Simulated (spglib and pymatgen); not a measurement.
# Ba2Ni5Ge4 in C2/m

Space group C2/m (No. 12); a = 12.4756 Å, b = 4.0316 Å, c = 9.5547 Å, α = γ = 90.00°, β = 118.42°

```json
[
 {"atom": "Ba", "site": "4i", "symmetry": "m", "x": "0.1757", "y": "0.0000", "z": "0.1424"},
 {"atom": "Ni", "site": "4i", "symmetry": "m", "x": "0.0339", "y": "0.0000", "z": "0.6914"},
 {"atom": "Ni", "site": "4i", "symmetry": "m", "x": "0.3361", "y": "0.0000", "z": "0.5745"},
 {"atom": "Ni", "site": "2d", "symmetry": "2/m", "x": "0.0000", "y": "0.5000", "z": "0.5000"},
 {"atom": "Ge", "site": "4i", "symmetry": "m", "x": "0.1438", "y": "0.0000", "z": "0.5514"},
 {"atom": "Ge", "site": "4i", "symmetry": "m", "x": "0.4682", "y": "0.0000", "z": "0.1994"}
]
```

### Question
Do the factor-group analysis of the Γ-point phonons.

### Answer
Point group 2/m, 11 atoms in the primitive cell, 33 modes. Γ = 10Ag + 5Bg + 6Au + 12Bu. Acoustic: Au + 2Bu. IR active: 5Au + 10Bu. Raman active: 10Ag + 5Bg. Silent: none. (Labels as in phonopy's character tables, standard setting.)

The structure is the DFT-relaxed one (GGA, GGA+U or r2SCAN) of Materials Project entry mp-1095498. Analysis: spglib and pymatgen, 0.01 Å.
